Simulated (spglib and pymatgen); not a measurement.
Space group P4/mbm (No. 127); a = 7.660 Å, b = 7.660 Å, c = 3.624 Å, α = 90.00°, β = 90.00°, γ = 90.00°

```csv
atom,site,symmetry,x,y,z
Er,4h,m.2m,0.1713,0.3287,0.5000
Cd,2a,4/m..,0.0000,0.0000,0.0000
Pd,4g,m.2m,0.3706,0.1294,0.0000
```

The cell is strained by -3 % along [001]; perpendicular directions and fractional coordinates are kept.

Problem. What space group results, and how do the sites split?

Solution. Tetragonal, point group 4/mmm (order 16, from 16), Pearson symbol tP10. (No energy is implied.) Sites in one of the equivalent settings:

Space group P4/mbm (No. 127); a = b = 7.660 Å, c = 3.515 Å, α = β = γ = 90.00°

| atom | site | symmetry | x | y | z |
|---|---|---|---|---|---|
| Er | 4h | m.2m | 0.1713 | 0.3287 | 0.5000 |
| Cd | 2a | 4/m.. | 0.0000 | 0.0000 | 0.0000 |
| Pd | 4g | m.2m | 0.3706 | 0.1294 | 0.0000 |

The structure is the DFT-relaxed one (GGA, GGA+U or r2SCAN) of Materials Project entry mp-1205644. (spglib and pymatgen; tolerance 0.01 Å.)
